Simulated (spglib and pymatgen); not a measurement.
V3Pt: one structure

Consider the following.

```yaml
crystal:
  lattice:
    - [4.78809, 0.00000, 0.00000]
    - [0.00000, 4.78809, 0.00000]
    - [0.00000, 0.00000, 4.78809]
  atoms:
    - { symbol: V, position: [0.00000, 0.75000, 0.50000] }
    - { symbol: V, position: [0.00000, 0.25000, 0.50000] }
    - { symbol: V, position: [0.75000, 0.50000, 0.00000] }
    - { symbol: V, position: [0.25000, 0.50000, 0.00000] }
    - { symbol: V, position: [0.50000, 0.00000, 0.75000] }
    - { symbol: V, position: [0.50000, 0.00000, 0.25000] }
    - { symbol: Pt, position: [0.00000, 0.00000, 0.00000] }
    - { symbol: Pt, position: [0.50000, 0.50000, 0.50000] }
```

Question: Determine the space group and list the independent atoms.

Answer: Cubic, point group m-3m, Pearson symbol cP8, A15 (Cr3Si type) structure; the primitive cell holds 8 atoms. Sites, in one of the equivalent choices of origin:

Space group Pm-3n (No. 223); a = b = c = 4.7881 Å, α = β = γ = 90.00°

```json
[
 {"atom": "V", "site": "6d", "symmetry": "-4m.2", "x": "0.0000", "y": "0.2500", "z": "0.5000"},
 {"atom": "Pt", "site": "2a", "symmetry": "m-3.", "x": "0.0000", "y": "0.0000", "z": "0.0000"}
]
```

Coordinates from mp-2211 of the Materials Project (computed, not measured). Worked out with spglib and pymatgen to 0.01 Å.
